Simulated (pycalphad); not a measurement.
All values are pycalphad results on the COST 507 light-alloy database (1999) (1 atm), not direct measurements. The database dates from 1999; later assessments differ in places, in temperatures and in the compounds included. Phase fractions are per mole of atoms.

### Question
Give the equilibrium state of Al-1.49Ta (at.%) at 1150 K.

### Answer
```
T = 1150.00 K, P = 101325 Pa, N = 1 mol of atoms
G = -55686 J/mol, H = 33206 J/mol, S = 77.30 J/(mol K)  (SER reference)
chemical potentials (J/mol): Al -54068, Ta -162659
phase             fraction      x(Al)      x(Ta)
LIQUID              0.9440     0.9990   0.000954
AL3M_D022           0.0560     0.7500     0.2500
```

### Question
Give the equilibrium state of Al-1.49Ta (at.%) at 550 K.

### Answer
```
T = 550.00 K, P = 101325 Pa, N = 1 mol of atoms
G = -19585 J/mol, H = 4613 J/mol, S = 44.00 J/(mol K)  (SER reference)
chemical potentials (J/mol): Al -17722, Ta -142791
phase             fraction      x(Al)      x(Ta)
FCC_A1              0.9405     1.0000   1.36e-05
AL3M_D022           0.0595     0.7500     0.2500
```

Database names, with the compositions (at.%) that they take in these runs: AL3M_D022: Al 75 Ta 25. FCC_A1 is fcc.
